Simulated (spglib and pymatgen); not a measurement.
**PrAlPd$_{2}$ in Pnma**

Space group Pnma (No. 62); a = 7.573 Å, b = 7.026 Å, c = 5.889 Å, α = β = γ = 90.00°

| atom | site | symmetry | x | y | z |
|---|---|---|---|---|---|
| Pr | 4c | .m. | 0.0330 | 0.2500 | 0.6540 |
| Al | 4c | .m. | 0.3801 | 0.2500 | 0.3452 |
| Pd | 8d | 1 | 0.1754 | 0.0533 | 0.0875 |

Task: Decompose the zone-centre vibrations into irreducible representations and say which are IR or Raman active.

Result: Point group mmm, 16 atoms in the primitive cell, 48 modes. Γ = 7Ag + 5B1g + 7B2g + 5B3g + 5Au + 7B1u + 5B2u + 7B3u. Acoustic: B1u + B2u + B3u. IR active: 6B1u + 4B2u + 6B3u. Raman active: 7Ag + 5B1g + 7B2g + 5B3g. Silent: 5Au. (Labels as in phonopy's character tables, standard setting.)

Coordinates from mp-1189783 of the Materials Project (computed, not measured). Worked out with spglib and pymatgen to 0.01 Å.
